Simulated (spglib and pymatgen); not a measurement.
Simulated powder pattern, Cu Kα, λ = 1.54184 Å (kinematic, ideal powder, no thermal factors, no anomalous dispersion; the 14 strongest lines at most, above 1 %, up to 2θ = 90°):

| 2θ (°) | I/Imax (%) |
|---|---|
| 23.05 | 16 |
| 26.80 | 20 |
| 33.20 | 100 |
| 35.98 | 24 |
| 37.99 | 19 |
| 45.14 | 22 |
| 47.10 | 12 |
| 48.20 | 11 |
| 53.32 | 14 |
| 60.86 | 9.7 |
| 62.96 | 8.4 |
| 65.61 | 13 |
| 68.17 | 12 |
| 74.04 | 11 |

Q: To which candidate does the pattern belong?
(A) Tb8Rh5C12, C2/m (No. 12), a = 28.0051 Å, b = 3.5871 Å, c = 7.4517 Å, α = γ = 90.00°, β = 93.69°
(B) Pr4MgRh, F-43m (No. 216), a = b = c = 14.2502 Å, α = β = γ = 90.00°
(C) PrRhO3, Pnma (No. 62), a = 5.8274 Å, b = 7.8437 Å, c = 5.4054 Å, α = β = γ = 90.00°
(D) PrRhC2, Amm2 (No. 38), a = 3.7760 Å, b = 4.7367 Å, c = 6.6528 Å, α = β = γ = 90.00°

A: D, PrRhC2, Amm2 (No. 38), a = 3.7760 Å, b = 4.7367 Å, c = 6.6528 Å, α = β = γ = 90.00°

Other candidates: Pr4MgRh, DFT-relaxed, Materials Project mp-1209444; Tb8Rh5C12, DFT-relaxed, Materials Project mp-1191018; PrRhO3, DFT-relaxed, Materials Project mp-4789.

The structure is the DFT-relaxed one (GGA, GGA+U or r2SCAN) of Materials Project entry mp-999287. Analysis: spglib and pymatgen, 0.01 Å.
